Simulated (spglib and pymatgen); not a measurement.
Y₂S₃: monoclinic, a = 10.2052 Å, b = 4.0335 Å, c = 17.6309 Å, α = 90.00°, β = 98.66°, γ = 90.00°.

Compute d for (-1 3 0) and (-1 1 3) and their interplanar angle.

d(-1 3 0) = 1.333 Å, d(-1 1 3) = 3.231 Å, angle between normals 34.4°; both lie in the zone [932].

Compute d for (3 1 -2) and (021) and their interplanar angle.

d(3 1 -2) = 2.558 Å, d(021) = 2.003 Å, angle between normals 52.4°; both lie in the zone [5 -3 6].

Give the spacings of the planes (101) and (1 0 -1) and the angle between them.

d(101) = 8.212 Å, d(1 0 -1) = 9.365 Å, angle between normals 59.8°; both lie in the zone [010].

Structure: Materials Project mp-541289, relaxed with DFT. Analysis: spglib and pymatgen, 0.01 Å.
